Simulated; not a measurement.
# Bethe-Salpeter calculation for Al2O3 (Corundum)

Wanted: the optical gap of Al2O3 (Corundum), as against its quasiparticle gap.

Program: an electronic-structure code. Level of theory: G0W0 and the Bethe-Salpeter equation on PBE, plane waves, PAW. Results are calculated unless marked as measured.

## Step 1: The structure

It takes space group R-3c (No. 167, trigonal). Conventional cell: a = 4.760 Å, b = 4.760 Å, c = 12.996 Å, α = 90.00°, β = 90.00°, γ = 120.00°. Nearest to Al lie 6 O at 1.85 to 1.97 Å. O has 4 Al at 1.85 to 1.97 Å nearest. Farther neighbours and most contacts between anions are not listed.

The cell and positions come from the Crystallography Open Database and are kept as given unless a step says otherwise. The default PAW set here is soft_2. Its files were made with PBE.

## Step 2: The shift of the conduction bands

Now the one-shot GW correction: screening in the RPA, then the self-energy of the levels asked for.

This step: G0W0 on PBE, plane waves, PAW.

input.yaml reads:

```yaml
crystal:
  lattice:
    - [2.38025, 1.3742379782, 4.3318666667]
    - [-2.38025, 1.3742379782, 4.3318666667]
    - [0.0, -2.7484759565, 4.3318666667]
  atoms:
    - { symbol: Al, position: [0.35216, 0.35216, 0.35216] }
    - { symbol: Al, position: [0.14784, 0.14784, 0.14784] }
    - { symbol: Al, position: [0.64784, 0.64784, 0.64784] }
    - { symbol: Al, position: [0.85216, 0.85216, 0.85216] }
    - { symbol: O, position: [0.55668, 0.94332, 0.25] }
    - { symbol: O, position: [0.25, 0.55668, 0.94332] }
    - { symbol: O, position: [0.94332, 0.25, 0.55668] }
    - { symbol: O, position: [0.44332, 0.05668, 0.75] }
    - { symbol: O, position: [0.75, 0.44332, 0.05668] }
    - { symbol: O, position: [0.05668, 0.75, 0.44332] }
kpoints:
  mp_grid: { grid: [4, 4, 4] }
hamiltonian:
  xc: pbe
scf:
  occupations: { method: fixed }
gw:
  n_empty_bands: 354
  ecut_chi: 150.0
  qp_bands: [v3, c3]
  qp_kpoints: band_edges
  screening: { model: contour_deformation }
```

The run is started by

```bash
> dft run input.yaml --threads 3 --pin off --max-ram 64512MiB --backend cuda --events-out ev --progress --plain --runs-dir out --devices 1 --max-vram 24GiB  # rebuilt from the run's record
```

Numbers of over 12 decimals in the logs are rounded to 6 here.

Log:

```text
GPUs: using 1 of 1 available (devices: 1).
Engine: dft, x86_64-unknown-linux-gnu
Pseudopotentials: kind: paw
Pseudopotential: Al, paw, valence charge 3, recommended cutoff 420 eV (normal), Al.paw
Pseudopotential: O, paw, valence charge 6, recommended cutoff 420 eV (normal), O.paw
Functional definition: PBE
  parameter kappa = 0.804
  parameter beta = 0.066725
  exchange = pbe_x(kappa = kappa, mu = beta*pi^2/3)
  correlation = pbe_c(beta = beta)
device memory: the entry about to start is reckoned to put 1.7 GiB on a device that reports 77.0 GiB free (of which the cap on the GPU budget leaves the run 24.0 GiB)
GPU FFT provider: cuFFT
GPU libraries: cuBLAS 13.8.1, cuFFT 12.4.0, cuSOLVER 12.3.2
Crystal: 10 atoms, lattice volume = 85.018 Å³
Basis set: ecut = 420 eV, 1653 PW (Γ)
Bands: 34, of which v1, the nominal top of the filled ones, is band 24 counted from 1 (23 counted from 0)
Symmetry: 12 space group operations
Space group: R-3c (ITA 167), of the structure as read, at distance tolerance 4.4e-5 Å
k-points: 13 of 64
Non-local potential: Al, projectors of the file, l = 0: 2, l = 1: 2, l = 2: 1
Non-local potential: O, projectors of the file, l = 0: 2, l = 1: 2, l = 2: 1
PAW form: soft (Blöchl's): semilocal exchange-correlation on the pseudo side does not see the compensation charge
PAW one-centre angular grid: Al, 110 points (default); XC on 64 Gauss nodes
PAW one-centre angular grid: O, 110 points (default); XC on 64 Gauss nodes
Initial density: superposition of atomic densities (neutral atoms: chi_scale 0, normalization atom), corrected by the library's trained network
Initial wavefunctions: pseudopotential atomic-orbital guess
[...]
gw.qp_kpoints: band_edges: 11 of 13 stored k-points solved, in 1 pass; an edge of the gap read off the rows below is read off those points alone
    valence top: of the k-points left out ik 10 came nearest to being solved in a further pass, in band 24 (counted from 1, as in the quasiparticle table): it holds the edge there only if its correction is more favourable than any solved in that band by at least 0.513 eV; those differ by 0.113 eV
    conduction bottom: of the k-points left out ik 10 came nearest to being solved in a further pass, in band 25 (counted from 1, as in the quasiparticle table): it holds the edge there only if its correction is more favourable than any solved in that band by at least 2.646 eV; those differ by 0.396 eV
    ik  band        ε_KS         Σx   Σc(E_QP)       V_xc       Z   E_QP_lin       E_QP  E_QP is
     0    22      7.7066   -26.9900     4.2029   -21.3928  0.8070     6.2994     6.3123  root
     0    23      7.7066   -26.9900     4.2029   -21.3928  0.8070     6.2994     6.3123  root
     0    24      7.7510   -26.9138     4.1499   -21.3873  0.8077     6.3619     6.3744  root
     0    25     13.9678   -11.3835    -3.9311   -16.6328  0.8504    15.2936    15.2860  root
     0    26     16.9106    -7.9116    -4.3736   -13.5347  0.8556    18.1681    18.1601  root
     0    27     18.5127   -10.0280    -4.6220   -16.4078  0.8458    20.2882    20.2705  root
     1    22      7.3014   -26.5359     4.3385   -20.7076  0.8045     5.7957     5.8116  root
     1    23      7.5967   -26.8143     4.2568   -21.1261  0.8061     6.1512     6.1653  root
[...]
12    24      7.3684   -26.7487     4.2949   -20.9898  0.8056     5.8894     5.9044  root
    12    25     16.4293   -10.5419    -4.2579   -16.2397  0.8439    17.8801    17.8692  root
    12    26     16.4293   -10.5419    -4.2579   -16.2397  0.8439    17.8801    17.8692  root
    12    27     18.8590    -7.1141    -4.5791   -13.0268  0.8560    20.2026    20.1926  root
[key lines of the parts left out:]
SCF converged after 6 iterations
Free energy (F): -5569.550833 eV
Fermi energy:    7.750965 eV
```

Run time: 19 s. Hardware: 1 × NVIDIA H100 80GB HBM3 (shared by 3 runs) with 3 threads of AMD EPYC 7R13 (Zen 3), shared host; peak memory 1.5 GiB.

This step gave:

| Item | Value |
| --- | --- |
| bands summed | 378 |
| RPA ε∞ on this mesh (eigenvalues) | 3.063, 3.091, 3.091 |
| plane waves in the screening matrix | 339 |
| q-points in the mesh | 64 |
| G0W0 gap on the mesh | 8.912 eV |
| k of the valence top | 0, 0, 0 |
| k of the conduction bottom | 0, 0, 0 |
| starting gap on the mesh | 6.217 eV |
| Z at the valence top | 0.8077 |
| Z at the conduction bottom | 0.8504 |
| least direct G0W0 gap on the computed points | 8.912 eV |

The gap on the mesh goes from 6.22 eV to 8.91 eV, a correction of +2.69 eV. Between the two edge states, bare exchange in place of the xc potential would open the gap by 10.78 eV, and correlation takes back 8.08 eV.

The least gap on the mesh changes by +2.695 eV; this is taken as a rigid shift (scissors) of the empty bands in the next step.

## Step 3: Excitons and spectrum

Light makes an electron and a hole together. The Bethe-Salpeter equation adds their screened attraction and their exchange, in a window of bands around the gap. The screening is rebuilt for this mesh, statically, with 138 empty bands and 150 eV, which need not match the G0W0 run that gave the shift.

This step: Bethe-Salpeter equation with static RPA screening on PBE, plane waves, PAW.

Changes to input.yaml since step 2:

```diff
@@ -23,6 +23,14 @@
 gw:
-  n_empty_bands: 354
-  ecut_chi: 150.0
-  qp_bands: [v3, c3]
-  qp_kpoints: band_edges
-  screening: { model: contour_deformation }
+  n_empty_bands: 138
+  ecut_chi: 150
+  qp_bands: [v1, c1]
+  qp_kpoints: []
+  bse:
+    transition_bands: [v16, c6]
+    qp_source: scissors
+    spin: both
+    broadening: 0.15
+    e_max: 15
+    de: 0.1
+    n_excitons: 12
+    scissors: 2.695
```

Log:

```text
GPUs: using 1 of 1 available (devices: 1).
[...]
GPU FFT provider: cuFFT
GPU libraries: cuBLAS 13.8.1, cuFFT 12.4.0, cuSOLVER 12.3.2
Crystal: 10 atoms, lattice volume = 85.018 Å³
Basis set: ecut = 420 eV, 1653 PW (Γ)
Bands: 34, of which v1, the nominal top of the filled ones, is band 24 counted from 1 (23 counted from 0)
Symmetry: 12 space group operations
[...]
k-points: 13 of 64
[...]
GPU buffer pool allocated for 46656 grid points (all kernels)
[...]
SCF iter   1: F=—  HF=-5569.548618 eV  |F-HF|=—  |Δ(HF+E_count)|=         —  Δρ=1.69e-3  dr2=1.16e-3  ethr=1.77e-3  ⟨swp⟩=5.3  Hψ=1777  notcnv=0  defer=87
[...]
SCF iter   6: F=-5569.550833 eV  HF=-5569.550833 eV  |F-HF|=1.32e-9  |Δ(HF+E_count)|=   2.51e-9  Δρ=2.09e-6  dr2=2.10e-9  ethr=6.81e-11  ⟨swp⟩=10.0  Hψ=2376  notcnv=0
SCF 1 converged in 6 iterations: F = -5569.550833 eV  dr2 = 2.10e-9
[...]
NSCF: frozen V_eff on 13 k-points
[...]
G₀W₀ screening: q 1/13
[... further progress lines ...]
BSE kernel: spin channel 1/2
BSE solve: spin channel 1/2
BSE kernel: spin channel 2/2
BSE solve: spin channel 2/2
[...]
SCF converged after 6 iterations
Free energy (F): -5569.550833 eV
[...]
Internal energy: -5569.550833 eV  (E = F + TS)
E sigma→0 (E₀):  -5569.550833 eV
Fermi energy:    7.750965 eV
[...]
--- Band table (eV; the first three rows and the last of 13) ---
  k-point 0: bands = [... 20 lower, 7.2534, 7.7066, 7.7066, 7.7510, 13.9678, 16.9106, 18.5127, 19.2898, ... 6 higher]
  k-point 1: bands = [... 20 lower, 6.9864, 7.3014, 7.5967, 7.6382, 15.2220, 17.8162, 17.9062, 18.5498, ... 6 higher]
  k-point 2: bands = [... 20 lower, 6.8416, 6.8416, 7.4771, 7.4771, 17.2217, 17.2217, 17.4052, 17.4052, ... 6 higher]
  k-point 12: bands = [... 20 lower, 7.3684, 7.3684, 7.3684, 7.3684, 16.4293, 16.4293, 18.8590, 18.8590, ... 6 higher]
--- G₀W₀: static screening alone, 64 q-points, 138 empty bands' worth ---
[...]
no quasiparticle row is asked (gw.qp_kpoints: []): no self-energy is formed
--- BSE, the full Hamiltonian: transition bands 9..30 (1-based), QP source scissors Δ = 2.6950 eV, η = 0.1500 eV ---
  direct gap over the transition bands E_g = 8.9119 eV
  independent-particle ε₂ (isotropic): the first peak in photon energy that reaches 0.5 of the largest value on the photon grid stands at 12.4000 eV
  singlet: D = 6144 transitions (at most N_k N_v N_c = 64·16·6), matrices of 50.33 MB by symmetry, their asymmetry as assembled 5.37e-13
    solver: dense (6144 poles)
    ε₂ (isotropic): the first peak in photon energy that reaches 0.5 of the largest value on the photon grid stands at 9.3000 eV
    lowest excitons Ω (binding E_g − Ω): Ω1 = 8.2033 eV (0.7086 eV) Ω2 = 8.2393 eV (0.6726 eV) Ω3 = 8.2393 eV (0.6726 eV)
  triplet (exchange-off; dark — its exciton energies are the physical product): D = 6144 transitions (at most N_k N_v N_c = 64·16·6), matrices of 50.33 MB by symmetry, their asymmetry as assembled 5.37e-13
    solver: dense (6144 poles)
[...]
```

Run time: 12 s. Hardware: 1 × NVIDIA H100 80GB HBM3 (shared by 3 runs) with 3 threads; peak memory 1.5 GiB.

This step gave:

```yaml
rpa_eps_infinity_on_this_mesh_eigenvalues: 3.058, 3.087, 3.087
lowest_singlet_exciton: 8.203 eV
binding_of_the_lowest_state_below_the_direct_gap: 0.7086 eV
first_strong_exciton_over_a_fiftieth_of_the_strongest_listed: 8.203 eV
direct_gap_of_the_transition_levels: 8.912 eV
transitions_in_the_window: 6144
lowest_triplet_exciton: 8.158 eV
triplet_binding: 0.7540 eV
```

The binding is 0.94 times the screened Coulomb term of one mesh cell (0.75 eV), so it is not shown settled.

The lowest singlet stands at 8.203 eV, 0.709 eV under the least direct gap on its mesh.

Singlet. Lines of the exciton spectrum (strongest = 100):

```csv
position (eV),lines merged,label,"weight, relative"
8.203,1,binding 0.709 eV,25
8.239,2,binding 0.673 eV,53
8.669,2,binding 0.243 eV,0.0
9.214,2,0.302 eV above the gap,100
9.307,1,0.395 eV above the gap,70
9.329,2,0.417 eV above the gap,0.0
9.464,2,0.552 eV above the gap,0.0
```

Labels count from the least direct gap. A state built on deeper or higher bands can be bound though it lies near or above that gap.

The ε₂ has structure finer than the step of the table below, so its rows give means over 0.5 eV, whole bins alone (the curve runs from 0 to 15 eV). Peaks (eV: height): BSE xx=yy 9.20: 4.68, 10.70: 5.75, 11.40: 5.01, 12.20: 5.62; BSE zz 8.20: 2.28, 9.30: 6.19, 10.90: 5.12, 11.80: 5.08; no interaction, no local fields xx=yy 10.30: 1.29, 11.70: 2.11, 12.40: 2.91, 14.00: 5.72; no interaction, no local fields zz 10.30: 1.77, 13.90: 4.73.

Lorentzian half-width 0.15 eV; transition window only. Limits: finite bands, cutoff and mesh; exciton not shown settled in the k mesh. The ε₂ by photon energy; means over each step:

| photon energy (eV) | BSE xx=yy | BSE zz | no interaction, no local fields xx=yy | no interaction, no local fields zz |
| --- | --- | --- | --- | --- |
| 0.5 | 0.00149 | 0.00133 | 8.5e-4 | 7.7e-4 |
| 1.0 | 0.00303 | 0.00270 | 0.00171 | 0.00156 |
| 1.5 | 0.00465 | 0.00415 | 0.00260 | 0.00238 |
| 2.0 | 0.00641 | 0.00572 | 0.00355 | 0.00324 |
| 2.5 | 0.00838 | 0.00748 | 0.00456 | 0.00418 |
| 3.0 | 0.0106 | 0.00950 | 0.00567 | 0.00520 |
| 3.5 | 0.0133 | 0.0119 | 0.00691 | 0.00634 |
| 4.0 | 0.0165 | 0.0148 | 0.00832 | 0.00764 |
| 4.5 | 0.0205 | 0.0184 | 0.00995 | 0.00916 |
| 5.0 | 0.0258 | 0.0232 | 0.0119 | 0.0110 |
| 5.5 | 0.0329 | 0.0298 | 0.0142 | 0.0132 |
| 6.0 | 0.0434 | 0.0395 | 0.0172 | 0.0159 |
| 6.5 | 0.0604 | 0.0554 | 0.0211 | 0.0196 |
| 7.0 | 0.0931 | 0.0870 | 0.0265 | 0.0248 |
| 7.5 | 0.188 | 0.185 | 0.0348 | 0.0331 |
| 8.0 | 1.04 | 1.09 | 0.0512 | 0.0502 |
| 8.5 | 1.15 | 0.952 | 0.123 | 0.140 |
| 9.0 | 2.23 | 1.97 | 0.395 | 0.386 |
| 9.5 | 2.66 | 3.12 | 0.224 | 0.175 |
| 10.0 | 1.79 | 1.11 | 0.810 | 0.668 |
| 10.5 | 3.58 | 1.71 | 1.15 | 1.44 |
| 11.0 | 3.75 | 4.04 | 0.642 | 0.789 |
| 11.5 | 4.14 | 4.34 | 1.43 | 0.919 |
| 12.0 | 4.76 | 4.12 | 1.89 | 1.63 |
| 12.5 | 4.15 | 3.12 | 2.47 | 2.61 |
| 13.0 | 3.07 | 2.37 | 3.01 | 3.28 |
| 13.5 | 2.62 | 1.88 | 4.61 | 4.41 |
| 14.0 | 2.07 | 1.76 | 5.49 | 4.36 |
| 14.5 | 1.70 | 1.72 | 4.99 | 3.82 |

## Step 4: What came out

* direct gap of the transition levels: 8.912 eV
* lowest singlet exciton: 8.203 eV (not shown settled in the k mesh)
* binding of the lowest state below the direct gap: 0.709 eV (not shown settled in the k mesh)
* first strong exciton (over a fiftieth of the strongest listed): 8.203 eV (not shown settled in the k mesh)
* lowest triplet exciton: 8.158 eV (not shown settled in the k mesh)
* BSE settings: 4×4×4 mesh, bands v16 to c6, scissors 2.695 eV, screening to 150 eV, broadening 0.15 eV
* known limits: not at the basis limit

**Reading.** The lowest singlet lies at 8.203 eV, 0.709 eV below the direct gap of 8.912 eV and is bright. The lowest triplet lies 45 meV below the lowest singlet; electron-hole exchange lifts the singlet. Averaged over the axes and within the window, the tallest peak of ε₂ lies at 13.9 eV without the electron-hole interaction and at 10.8 eV with it (not always the same feature), and its height goes from 5.3 to 5.2; the share of the area under ε₂ that lies below the direct gap goes from 2 % (broadening alone) to 8 %. One cell of this mesh carries a screened Coulomb term of about 0.75 eV (Madelung constant of a cube times e² over ε∞ and the supercell's size, a rough estimate for this lattice), and the binding is 0.94 times that, so much of it may be the mesh's own, and it is not shown settled. A rigid shift treats all transitions alike. In the G0W0 table the openings from the upper filled bands to the empty bands at the same k run from +2.61 to +3.22 eV (median +2.91), where the shift is +2.69 eV, so peaks stand off by such differences. Screening is static and electronic alone, with no phonons, and the spectrum holds only transitions inside the band window.

[Paths, hosts, dates, memory and timing lines, banners, echoed tables and standing remarks are left out of the program output.]

[Logs are printed without paths, hosts, clocks, repeated set-up lines and the standing remarks that a program may print on its own settings, such as how far it seeks lower states.]

[Runs of the session that timed out or met a known fault of the program may be left out.]

[Cells called generated may have been cut or substituted from an entry of the Crystallography Open Database or the Materials Project.]

[Hosts, paths, dates, database ids (printed as entryN), source tags and the programs' standing remarks are cut or masked in the printed files.]
